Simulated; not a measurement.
# RbCrF6: the g tensor from first principles

Wanted: g and the hyperfine couplings of RbCrF6.

Method: DFT, PBE+U, plane-wave PAW, PAW set soft_2, collinear spin, scalar-relativistic.

## 1. The structure

The structure is trigonal, space group R-3 (No. 148). The conventional cell has a = 7.415 Å, b = 7.415 Å, c = 7.409 Å, α = 90.00°, β = 90.00°, γ = 120.00°. Nearest to Rb lie 12 F at 2.90 to 3.05 Å. Cr has 6 F at 1.77 Å nearest. F has 1 Cr at 1.77 Å and 2 Rb at 2.90 to 3.05 Å nearest. Farther neighbours and most contacts between anions are not listed.

As a file:

```cif
data_structure
_symmetry_space_group_name_H-M 'R-3:H'
_symmetry_Int_Tables_number 148
_cell_length_a 7.4148
_cell_length_b 7.4148
_cell_length_c 7.4086
_cell_angle_alpha 90.000
_cell_angle_beta 90.000
_cell_angle_gamma 120.000
_cell_volume 352.75
loop_
_atom_site_label
_atom_site_type_symbol
_atom_site_symmetry_multiplicity
_atom_site_Wyckoff_symbol
_atom_site_fract_x
_atom_site_fract_y
_atom_site_fract_z
_atom_site_occupancy
Rb1 Rb 3 a 0.00000 0.00000 0.00000 1
Cr1 Cr 3 b 0.00000 0.00000 0.50000 1
F1 F 18 f 0.15568 0.93637 0.63825 1
```

The structure is a relaxed one from the Materials Project, so its cell can be off by a few per cent.

The primitive cell that is run holds one Cr ion, whose images are parallel to it.

## 2. The main run

One collinear run gives the spin density, also at the nuclei; a second pass then couples the two spin channels by spin-orbit coupling for several directions of the moment, which gives orbital moments and direction energies. U = 3.5 eV on Cr is meant to offset the tendency of semilocal functionals to spread the spin.

Input file input.yaml:

```yaml
crystal:
  lattice:
    - [3.707411735, 2.1404751632, 2.4695447445]
    - [-3.707411735, 2.1404751632, 2.4695447445]
    - [0.0, -4.2809503264, 2.4695447445]
  atoms:
    - { symbol: Rb, position: [0.0, 0.0, 0.0] }
    - { symbol: Cr, position: [0.5, 0.5, 0.5], spin: 1.0 }
    - { symbol: F, position: [0.79393152, 0.41894339, 0.70187726] }
    - { symbol: F, position: [0.29812274, 0.20606848, 0.58105661] }
    - { symbol: F, position: [0.58105661, 0.29812274, 0.20606848] }
    - { symbol: F, position: [0.20606848, 0.58105661, 0.29812274] }
    - { symbol: F, position: [0.41894339, 0.70187726, 0.79393152] }
    - { symbol: F, position: [0.70187726, 0.79393152, 0.41894339] }
magnetization:
  spin_polarized: true
kpoints:
  mp_grid: { grid: [4, 4, 4] }
scf:
  lower_state_search: "off"
  occupations: { method: fermi_dirac, width: 0.01 }
hamiltonian:
  xc: pbe
  hubbard: [{ species: Cr, l: d, u_eff: 3.5 }]
output:
  efg:
    contact_densities: true
    quadrupole_moments_barn: { Rb: 0.1335, Cr: -0.15 }
  forces: true
  eigenstates:
    nscf_kmesh: { grid: [4, 4, 4] }
    top_band: c49
    magnetocrystalline_anisotropy:
      directions:
# [... lines on directions and stored grids left out ...]
```

Started as:

```bash
$ dft run input.yaml --threads 2 --pin off --max-ram 5120MiB --backend cpu --events-out ev --progress --plain --runs-dir out
```

Numbers of over 12 decimals in the logs are rounded to 6 here.

The log of the run:

```text
[...]
Rb: output.efg is read without spin–orbit coupling, which moves field gradients at and beside such atoms by some per cent and up to a factor of two; PAW files take it under magnetization.noncollinear and magnetization.spin_orbit
Engine: dft, aarch64-unknown-linux-gnu
Pseudopotentials: kind: paw
Pseudopotential: Rb, paw, valence charge 9, recommended cutoff 420 eV (normal), Rb.paw
Pseudopotential: Cr, paw, valence charge 14, recommended cutoff 420 eV (normal), Cr.paw
Pseudopotential: F, paw, valence charge 7, recommended cutoff 420 eV (normal), F.paw
Functional definition: PBE
  parameter kappa = 0.804
  parameter beta = 0.066725
  exchange = pbe_x(kappa = kappa, mu = beta*pi^2/3)
  correlation = pbe_c(beta = beta)
Crystal: 8 atoms, lattice volume = 117.584 Å³
Basis set: ecut = 420 eV, 2307 PW (Γ), exchange–correlation on 72×72×72 points (8 copies of the dense FFT grid, shifted against one another)
Bands: 41, of which v1, the nominal top of the filled ones, is band 33 counted from 1 (32 counted from 0)
Symmetry: 6 space group operations
Space group: R-3 (ITA 148), of the structure as read, at distance tolerance 4.9e-5 Å
Magnetic group: BNS 148.17 (UNI 1247), of the structure as read, at distance tolerance 4.9e-5 Å
k-points: 14 of 64
Non-local potential: Rb, projectors of the file, l = 0: 3, l = 1: 2, l = 2: 2
Non-local potential: Cr, projectors of the file, l = 0: 3, l = 1: 2, l = 2: 3, l = 3: 1
Non-local potential: F, projectors of the file, l = 0: 2, l = 1: 2, l = 2: 1
PAW form: soft (Blöchl's): semilocal exchange-correlation on the pseudo side does not see the compensation charge
PAW one-centre angular grid: Rb, 110 points (default); XC on 64 Gauss nodes
PAW one-centre angular grid: Cr, 590 points (default); XC on 64 Gauss nodes
PAW one-centre angular grid: F, 110 points (default); XC on 64 Gauss nodes
Initial density: superposition of atomic densities (chi_scale 0.1, normalization cell, long waves kept (reshape's long-wave potential 0.01 eV rms))
Starting moments: Σ|m| = 1 μB on 1 of 8 sites
Initial wavefunctions: pseudopotential atomic-orbital guess
Functional: x = pbe(κ = 0.804, μ = 0.219515), c = pbe(β = 0.066725)
SCF iter   1: F=—  HF=-11497.054642 eV  |F-HF|=—  |Δ(HF+E_count)|=         —  Δρ=6.03e-2 (↑6.03e-2 ↓4.67e-2)  dr2=1.36e1  dr2_m=1.17e-1  M=1.000 μB ∫|m|=1.421 μB  β_m=1.00  ethr=3.10e-3  ⟨swp⟩=6.6  Hψ=4621  notcnv=0
preconditioner: auto → Kerker (q_TF=auto, 2.472 Å⁻¹)  [metal: Δε(μ)=0.005 eV  Ē_g=12.765 eV  σ=0.010 eV  W_gap=0.12  n_scr=24 (ndim 8)  ℏωp=25.4 eV  f_vac=0.062  D(μ)=9.51/eV (n_scr^D=98)]
spin=Collinear: Kerker preconditioning applied to the charge; magnetization (m = ρ↑ − ρ↓) channel mixes plain (no charge-response kernel on spin).
SCF iter   2: F=—  HF=-11495.741880 eV  |F-HF|=—  |Δ(HF+E_count)|=    1.31e0  Δρ=3.20e-2 (↑3.20e-2 ↓2.50e-2)  dr2=4.72e0  dr2_m=8.62e-2  M=1.000 μB ∫|m|=1.411 μB  β_m=0.30  ethr=3.10e-3  ⟨swp⟩=3.0  Hψ=2605  notcnv=0  defer=73
preconditioner: auto → Resta (q_TF=auto, 2.472 Å⁻¹)  ε∞=4.4  [insulator: Δε(μ)=0.051 eV  Ē_g=13.748 eV  σ=0.010 eV  W_gap=0.82  n_scr=24 (ndim 8)  ℏωp=25.4 eV  f_vac=0.067  D(μ)=1.48/eV (n_scr^D=6)  ε∞_Penn≈4.4]
spin=Collinear: Resta preconditioning applied to the charge; magnetization (m = ρ↑ − ρ↓) channel mixes plain (no charge-response kernel on spin).
SCF iter   3: F=—  HF=-11495.506537 eV  |F-HF|=—  |Δ(HF+E_count)|=   2.35e-1  Δρ=2.02e-2 (↑2.02e-2 ↓1.53e-2)  dr2=2.07e0  dr2_m=4.76e-2  M=1.000 μB ∫|m|=1.452 μB  β_m=1.00  ethr=3.10e-3  ⟨swp⟩=2.5  Hψ=1408  notcnv=0  defer=72
SCF iter   4: F=—  HF=-11495.070127 eV  |F-HF|=—  |Δ(HF+E_count)|=   4.36e-1  Δρ=1.81e-2 (↑1.81e-2 ↓1.38e-2)  dr2=1.23e0  dr2_m=6.21e-3  M=1.000 μB ∫|m|=1.535 μB  β_m=1.00  ethr=3.10e-3  ⟨swp⟩=2.7  Hψ=2413  notcnv=0  defer=96
SCF iter   5: F=—  HF=-11495.149338 eV  |F-HF|=—  |Δ(HF+E_count)|=   7.92e-2  Δρ=2.00e-2 (↑2.00e-2 ↓1.44e-2)  dr2=1.51e0  dr2_m=1.19e-2  M=1.000 μB ∫|m|=1.381 μB  β_m=0.30  ethr=1.89e-3  ⟨swp⟩=3.0  Hψ=2214  notcnv=0  defer=96
SCF iter   6: F=—  HF=-11495.016258 eV  |F-HF|=—  |Δ(HF+E_count)|=   1.33e-1  Δρ=3.12e-3 (↑3.12e-3 ↓2.76e-3)  dr2=3.36e-2  dr2_m=1.60e-3  M=1.000 μB ∫|m|=1.415 μB  β_m=1.00  ethr=1.89e-3  ⟨swp⟩=2.0  Hψ=1501  notcnv=0  defer=110
SCF iter   7: F=—  HF=-11495.043321 eV  |F-HF|=—  |Δ(HF+E_count)|=   2.71e-2  Δρ=3.42e-3 (↑3.36e-3 ↓3.42e-3)  dr2=5.15e-2  dr2_m=2.64e-5  M=1.000 μB ∫|m|=1.408 μB  β_m=0.30  ethr=5.16e-5  ⟨swp⟩=3.0  Hψ=2320  notcnv=0  defer=111
SCF iter   8: F=—  HF=-11495.050581 eV  |F-HF|=—  |Δ(HF+E_count)|=   7.26e-3  Δρ=1.09e-3 (↑1.09e-3 ↓5.63e-4)  dr2=1.38e-3  dr2_m=3.28e-4  M=1.000 μB ∫|m|=1.384 μB  β_m=0.30  ethr=5.16e-5  ⟨swp⟩=2.8  Hψ=1980  notcnv=0  defer=111
Mixer restart at iter 8: flushing history
spin-set hold released at iteration 8 (site moments contracting): the magnetisation degrees of freedom join the quasi-Newton model from the next iteration; the mixer history was flushed
SCF iter   9: F=—  HF=-11495.057505 eV  |F-HF|=—  |Δ(HF+E_count)|=   6.92e-3  Δρ=7.28e-4 (↑7.28e-4 ↓6.94e-4)  dr2=3.81e-4  dr2_m=3.54e-4  M=1.000 μB ∫|m|=1.374 μB  β_m=0.63  ethr=2.12e-6  ⟨swp⟩=2.0  Hψ=2017  notcnv=0  defer=111
SCF iter  10: F=—  HF=-11495.067171 eV  |F-HF|=—  |Δ(HF+E_count)|=   9.67e-3  Δρ=2.26e-3 (↑2.26e-3 ↓8.80e-4)  dr2=1.28e-2  dr2_m=5.58e-4  M=1.000 μB ∫|m|=1.334 μB  β_m=0.49  ethr=5.86e-7  ⟨swp⟩=2.3  Hψ=2083  notcnv=0  defer=111
SCF iter  11: F=—  HF=-11495.066004 eV  |F-HF|=—  |Δ(HF+E_count)|=   1.17e-3  Δρ=5.94e-4 (↑5.04e-4 ↓5.94e-4)  dr2=4.33e-5  dr2_m=3.06e-4  M=1.000 μB ∫|m|=1.331 μB  β_m=0.74  ethr=5.86e-7  ⟨swp⟩=3.0  Hψ=2137  notcnv=0  defer=111
SCF iter  12: F=—  HF=-11495.066358 eV  |F-HF|=—  |Δ(HF+E_count)|=   3.54e-4  Δρ=2.55e-4 (↑4.47e-5 ↓2.55e-4)  dr2=8.83e-5  dr2_m=2.07e-5  M=1.000 μB ∫|m|=1.307 μB  β_m=0.87  ethr=6.67e-8  ⟨swp⟩=2.0  Hψ=2241  notcnv=0  defer=111
SCF iter  13: F=—  HF=-11495.066372 eV  |F-HF|=—  |Δ(HF+E_count)|=   1.42e-5  Δρ=5.54e-5 (↑1.49e-5 ↓5.54e-5)  dr2=4.24e-6  dr2_m=7.82e-7  M=1.000 μB ∫|m|=1.300 μB  β_m=0.94  ethr=6.67e-8  ⟨swp⟩=2.0  Hψ=1308  notcnv=0  defer=111
SCF iter  14: F=—  HF=-11495.066373 eV  |F-HF|=—  |Δ(HF+E_count)|=   1.42e-6  Δρ=2.51e-5 (↑2.51e-5 ↓1.94e-5)  dr2=1.98e-6  dr2_m=2.02e-8  M=1.000 μB ∫|m|=1.298 μB  β_m=0.94  ethr=6.53e-9  ⟨swp⟩=2.0  Hψ=1877  notcnv=0  defer=111
SCF iter  15: F=—  HF=-11495.066373 eV  |F-HF|=—  |Δ(HF+E_count)|=   1.51e-7  Δρ=9.51e-6 (↑9.51e-6 ↓6.02e-6)  dr2=2.64e-7  dr2_m=6.12e-9  M=1.000 μB ∫|m|=1.298 μB  β_m=0.87  ethr=3.05e-9  ⟨swp⟩=2.2  Hψ=1809  notcnv=0  defer=111
SCF iter  16: F=-11495.066373 eV  HF=-11495.066373 eV  |F-HF|=1.01e-8  |Δ(HF+E_count)|=   3.20e-8  Δρ=1.78e-6 (↑1.26e-6 ↓1.78e-6)  dr2=1.46e-8  dr2_m=1.82e-10  M=1.000 μB ∫|m|=1.298 μB  ethr=1.54e-10  ⟨swp⟩=15.7  Hψ=8333  notcnv=0
SCF 1 converged in 16 iterations: F = -11495.066373 eV  dr2 = 1.46e-8
  greatest PAW one-centre occupation: 1.000 electrons in one spin orbital (limit 2), on the Cr atom at site 1 (counted from 0), in its partial waves of l = 0
NSCF: frozen V_eff on 14 k-points
Magnetocrystalline anisotropy: 0 of 14 k-points coupled
Magnetocrystalline anisotropy: 14 of 14 k-points coupled
WARN: output.eigenstates.magnetocrystalline_anisotropy: its error can be most of it. The directions' energies differ by 7.74e-4 eV, and taking the induced magnetisation to first order in the spin–orbit coupling leaves an estimated error of 6.63e-3 eV. Compare self-consistent runs with magnetization.spin_orbit
SCF converged after 16 iterations
Magnetization: 1.0000 μB (33.0000 up, 32.0000 down)
Absolute magnetization: 1.3084 μB (∫|ρ↑−ρ↓|, with the PAW one-centre terms)
Spin contamination: 0.0229 ħ² per cell (⟨S²⟩ above its minimum at these occupations)
Per-site moments (μB) at R_I (Å): [(0.000493288, 1.196471), (0.883347, 0.731972), (-0.012283, 0.731972), (-0.012283, 0.731972), (-0.012283, 0.731972), (-0.012283, 0.731972), (-0.012283, 0.731972), (-0.012283, 0.731972)]
Free energy (F): -11495.066373 eV
Harris-Foulkes:  -11495.066373 eV  (|F-HF|=1.01e-8)
Internal energy: -11495.066373 eV  (E = F + TS)
E sigma→0 (E₀):  -11495.066373 eV
Fermi energy:    2.129706 eV
[...]
--- Forces (eV/Å), atoms counted from 1 ---
  atom   1  Rb    -0.00000000     0.00000000     0.00000000
  atom   2  Cr     0.00000000     0.00000000     0.00000000
  atom   3  F      0.23345815    -0.06165173     0.16565512
  atom   4  F      0.06333711    -0.23300655    -0.16565512
  atom   5  F      0.17012104     0.17135482    -0.16565512
  atom   6  F     -0.23345815     0.06165173    -0.16565512
  atom   7  F     -0.17012104    -0.17135482     0.16565512
  atom   8  F     -0.06333711     0.23300655     0.16565512
  max |Σ_I F_I| component: 5.55e-17 eV/Å
--- PAW observables at the nuclei: V_zz in 10²¹ V/m², potentials from the cell's mean, atoms counted from 1 ---
  atom   1  Rb V_zz =    +1.736084   η = 0.0000   by run symmetry: allowed   C_q = +5.6041 MHz
            electrostatic potential = -5304.667939 V   contact ρ = 361967.811996 e/Å³   contact ρ_s (e/Å³): all electrons +0.065051, valence +0.064858
  atom   2  Cr V_zz =   -11.884167   η = 0.0000   by run symmetry: allowed   C_q = +43.1037 MHz
            electrostatic potential = -2848.222596 V   contact ρ = 76341.501929 e/Å³   contact ρ_s (e/Å³): all electrons -0.919023, valence +1.289343
[...]
atom   5  F  V_zz =    +9.694406   η = 0.4621   by run symmetry: allowed
            electrostatic potential = -734.845338 V   contact ρ = 3129.013332 e/Å³   contact ρ_s (e/Å³): all electrons +0.008998, valence -0.009547
  atom   6  F  V_zz =    +9.694406   η = 0.4621   by run symmetry: allowed
            electrostatic potential = -734.845338 V   contact ρ = 3129.013332 e/Å³   contact ρ_s (e/Å³): all electrons +0.008998, valence -0.009547
  atom   7  F  V_zz =    +9.694406   η = 0.4621   by run symmetry: allowed
            electrostatic potential = -734.845338 V   contact ρ = 3129.013332 e/Å³   contact ρ_s (e/Å³): all electrons +0.008998, valence -0.009547
  atom   8  F  V_zz =    +9.694406   η = 0.4621   by run symmetry: allowed
            electrostatic potential = -734.845338 V   contact ρ = 3129.013332 e/Å³   contact ρ_s (e/Å³): all electrons +0.008998, valence -0.009547
--- Band table (eV; the first three rows and the last of 28) ---
[...]
Occupation matrices written to <dir>
```

Elapsed: 68 s, on 2 threads of Arm Neoverse V1, shared host; peak memory 0.56 GiB.

The cell carries 1.00 μB, S = 1/2 on each ion. Cr (atom 2) has 6 F at 1.77 Å round it and 0.88 μB in its sphere.

From the anisotropy table, summed over the spheres:

```csv
direction,energy (meV),orbital moment (μB),on atom 2 (μB)
[1 0 0],0.0000,-0.1400,-0.1173
[0 1 0],0.0000,-0.1400,-0.1173
[0 0 1],0.7740,-0.0322,-0.0236
[1 1 0],0.0000,-0.1400,-0.1173
[1 0 1],0.3121,-0.0853,-0.0698
[0 1 1],0.3121,-0.0853,-0.0698
[1 1 1],0.1911,-0.1034,-0.0855
```

With g(n) = 2.0023 + L(n)/S, L and S summed over the cell's ions (S = 1/2), fitted to a symmetric tensor and averaged over the point group, the principal values are:

```csv
g,axis x,axis y,axis z
1.7224,1.00,0.00,0.00
1.7224,0.00,1.00,0.00
1.9381,0.00,0.00,1.00
```

For S = 1/2 there is no zero-field splitting, so the direction energies aren't used.

The run warns that its direction energies are in doubt. They aren't used for S = 1/2.

Isotropic hyperfine couplings from the spin density at the nuclei:

```csv
atom,nucleus,atoms with this value,A_iso (MHz)
2,⁵³Cr,1,34.4
1,⁸⁷Rb,1,14.1
3,¹⁹F,6,5.6
```

The ion's own value rests on core polarisation and comes out too small in this program at this level.

## 3. The ladder

No level is known beforehand to be right for these quantities, so the functional, numerical settings and the positions are varied. All functionals run on PAW datasets made for PBE. Also left out: PBE and LDA, where the gap closes (under 0.06 eV), so that a single-ion reading fails.

Times are on 2 threads of Arm Neoverse V1, shared host.

```csv
run,mesh,time,moment (μB),g₁,g₂,g₃,A_iso ⁵³Cr (MHz),A_iso ⁸⁷Rb (MHz)
PBE+U Cr 3.5 eV,4×4×4,68 s,1.00,1.7224,1.7224,1.9381,34.4,14.1
"PBE+U Cr 3.5 eV, relaxed positions",4×4×4,69 s,1.00,1.7194,1.7195,1.9452,34.9,13.5
"PBE+U Cr 3.5 eV, smearing 0.05 eV",4×4×4,71 s,1.00,1.7224,1.7224,1.9381,34.4,14.1
PBEsol+U Cr 3.5 eV,4×4×4,71 s,1.00,1.3860,1.3860,1.9315,34.6,15.2
```

## 4. What goes wrong with a bad setting

One setting is now spoilt on purpose, to see whether the program objects and how far the results move.

Changes to input.yaml since step 2:

```diff
@@ -31,3 +31,3 @@
     nscf_kmesh: { grid: [4, 4, 4] }
-    top_band: c49
+    top_band: c9
     magnetocrystalline_anisotropy:
```

The log of the run:

```text
[...]
Rb: output.efg is read without spin–orbit coupling, which moves field gradients at and beside such atoms by some per cent and up to a factor of two; PAW files take it under magnetization.noncollinear and magnetization.spin_orbit
[... 10 set-up lines left out ...]
Crystal: 8 atoms, lattice volume = 117.584 Å³
Basis set: ecut = 420 eV, 2307 PW (Γ), exchange–correlation on 72×72×72 points (8 copies of the dense FFT grid, shifted against one another)
[...]
atom   1  Rb V_zz =    +1.736084   η = 0.0000   by run symmetry: allowed   C_q = +5.6041 MHz
            electrostatic potential = -5304.667939 V   contact ρ = 361967.811994 e/Å³   contact ρ_s (e/Å³): all electrons +0.065052, valence +0.064858
  atom   2  Cr V_zz =   -11.884166   η = 0.0000   by run symmetry: allowed   C_q = +43.1037 MHz
            electrostatic potential = -2848.222595 V   contact ρ = 76341.501927 e/Å³   contact ρ_s (e/Å³): all electrons -0.919023, valence +1.289343
[...]
atom   8  F  V_zz =    +9.694405   η = 0.4621   by run symmetry: allowed
            electrostatic potential = -734.845339 V   contact ρ = 3129.013333 e/Å³   contact ρ_s (e/Å³): all electrons +0.008998, valence -0.009548
--- Band table (eV; the first three rows and the last of 28) ---
[...]
Occupation matrices written to <dir>
Error: eigenstates: no magnetocrystalline anisotropy is made: the bands end 11.0 eV over the Fermi level, and the spin–orbit coupling is known for bands that end 20 eV over it or higher: raise output.eigenstates.top_band. The table stands
[key lines of the parts left out:]
SCF converged after 16 iterations
Magnetization: 1.0000 μB (33.0000 up, 32.0000 down)
Free energy (F): -11495.066373 eV
Fermi energy:    2.129706 eV
```

Run time: 14 s. Hardware: 2 threads; peak memory 0.53 GiB.

The run ended with the error above. The fault: the empty bands end far under 20 eV over the Fermi level. The fix: ask for empty bands up to 20 eV above the Fermi level.

## 5. Summary of results

```json
{
  "spin": "S = 1/2 on Cr (as for Cr⁵⁺ d¹), 6 F at 1.77 Å",
  "g": "⊥ 1.7224, ∥ 1.9381",
  "A_iso on Cr, atom 2": "34.4 MHz (⁵³Cr)",
  "A_iso on Rb, atom 1": "14.1 MHz (⁸⁷Rb)",
  "A_iso on F, atom 3": "5.6 MHz (¹⁹F)"
}
```

As a paramagnet of local spins, RbCrF6 has S = 1/2 on each ion and g = ⊥ 1.7224, ∥ 1.9381 (PBE+U Cr 3.5 eV); the run puts the contact coupling on Cr at 34 MHz. The shift is negative: in a shell less than half full the orbital moment opposes the spin. The run with smearing 0.05 eV moves g by less than 0.0001. Over the levels the principal g values move by up to 0.3364. Relaxing the positions moves the mean g by +0.0004. Orbital moments are counted in the atomic spheres alone. The contact coupling of a d ion comes from core polarisation, which the runs underestimate, at times by more than half, by the functional and perhaps by the program's treatment of the core; the orbital part of the hyperfine coupling isn't included. This ion's orbital ground state is degenerate or nearly so in a regular site, where one determinant with spin-orbit coupling in second variation is unsure and g hangs on the level. The parallel pattern is a device, not a claim about the crystal's order. In it the couplings also hold the fields sent by neighbouring ions, which cancel in part in other patterns, so they aren't those of a dilute ion.

[Logs are printed without paths, hosts, clocks, repeated set-up lines and the standing remarks that a program may print on its own settings, such as how far it seeks lower states.]

[Hosts, paths, dates, database ids (printed as entryN), source tags and the programs' standing remarks are cut or masked in the printed files.]

[A later check with an all-electron program, on Mn²⁺ in one crystal, gave about the same coupling, so for Mn the shortfall against experiment is probably not the program's treatment of the core; other ions were not checked so.]
